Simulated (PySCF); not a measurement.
Gas-phase reaction: Cu2 + Cl2 = 2 CuCl

Computed with PySCF (xtb for GFN2) and rigid-rotor harmonic-oscillator thermochemistry at 1 bar. 'Table' is the NASA 1993 thermochemical table (part measured, part estimated). After a fit of one offset per element over all species, the range-separated, M06-2X, PBE0/def2-QZVP and CCSD(T)/def2-TZVPP enthalpies, where run, lie to one side of the table for Cu2 (-17 kJ/mol): a fault of the table's entry, another state or a shared error of the levels is possible; this was not checked at source. † marks an energy on the PBE0/def2-TZVP geometry and frequencies; other levels use their own. All species are closed-shell singlets. B3LYP is the form with VWN-RPA correlation. Cu: all electrons, no relativistic terms. The table's entry may be an old estimate for Cu2, CuCl (not checked at source).

GFN2-xTB gives ΔH°(298 K) = -72.1 kJ.

**Question.** What does B3LYP/def2-TZVP† give, and where does the table lie?

**Answer.** B3LYP/def2-TZVP†: -256.9 kJ. Table: -303.2 kJ.
